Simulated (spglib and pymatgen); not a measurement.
Film: Zr(TiGa2)2, I4/mmm (No. 139), a = b = 6.5241 Å, c = 5.4431 Å, α = β = γ = 90.00°.

Substrate: TiO2, P4₂/mnm (No. 136), a = b = 4.5998 Å, c = 2.9592 Å, α = β = γ = 90.00°; face (110).

Problem. Find a small coincidence cell for low-index faces of Zr(TiGa2)2 on TiO2 (110), and its misfit.

Solution. This is not unique; one that fits is lattice matching after Zur and McGill, cells up to 250 Å², about 3 % in length and 1 % in angle, strain as put on the film; geometry alone, chemistry at the interface ignored.

```tsv
film face	film meshes	substrate meshes	area (Å²)	side 1 (Å)	side 2 (Å)	angle (°)	strain 1 (%)	strain 2 (%)
(001)	4	9	173.3	6.51	26.63	90.0	-0.3	+2.1
(100)	5	9	173.3	6.51	26.63	90.0	-0.3	-2.1
(110)	6	8	154.0	11.01	14.29	78.2	+1.1	+1.3
(101)	none	–	–	–	–	–	–	–
```

TiO2: Coordinates from mp-2657 of the Materials Project (computed, not measured).

Coordinates from mp-1025304 of the Materials Project (computed, not measured). Worked out with spglib and pymatgen to 0.01 Å.
